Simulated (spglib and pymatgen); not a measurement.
Simulated powder pattern, Cu Kα, λ = 1.54184 Å (kinematic, ideal powder, no thermal factors, no anomalous dispersion; the 14 strongest lines at most, above 1 %, up to 2θ = 90°):

```json
[
 {"2θ (°)": "21.27", "I/Imax (%)": "22"},
 {"2θ (°)": "25.10", "I/Imax (%)": "65"},
 {"2θ (°)": "25.12", "I/Imax (%)": "56"},
 {"2θ (°)": "25.16", "I/Imax (%)": "34"},
 {"2θ (°)": "34.29", "I/Imax (%)": "21"},
 {"2θ (°)": "34.39", "I/Imax (%)": "32"},
 {"2θ (°)": "39.69", "I/Imax (%)": "100"},
 {"2θ (°)": "39.73", "I/Imax (%)": "33"},
 {"2θ (°)": "39.78", "I/Imax (%)": "42"},
 {"2θ (°)": "40.44", "I/Imax (%)": "61"},
 {"2θ (°)": "43.32", "I/Imax (%)": "25"},
 {"2θ (°)": "46.34", "I/Imax (%)": "25"},
 {"2θ (°)": "46.36", "I/Imax (%)": "23"},
 {"2θ (°)": "46.44", "I/Imax (%)": "57"}
]
```

### Question
To which candidate does the pattern belong?
A. GeAsW, C2/m (No. 12), a = 9.3141 Å, b = 3.3190 Å, c = 7.7212 Å, α = γ = 90.00°, β = 120.09°
B. La2AlGe3, Imm2 (No. 44), a = 4.3271 Å, b = 4.4561 Å, c = 14.9747 Å, α = β = γ = 90.00°
C. Al6GeW, Pm-3 (No. 200), a = b = c = 5.0350 Å, α = β = γ = 90.00°
D. Al4Ge2W3, C2 (No. 5), a = 4.8230 Å, b = 8.3594 Å, c = 6.6911 Å, α = γ = 90.00°, β = 90.20°

### Answer
D, Al4Ge2W3, C2 (No. 5), a = 4.8230 Å, b = 8.3594 Å, c = 6.6911 Å, α = γ = 90.00°, β = 90.20°

Other candidates: GeAsW, DFT-relaxed, Materials Project mp-1224396; Al6GeW, DFT-relaxed, Materials Project mp-1214809; La2AlGe3, DFT-relaxed, Materials Project mp-1223261.

Structure: Materials Project mp-1228701, relaxed with DFT. (spglib and pymatgen; tolerance 0.01 Å.)
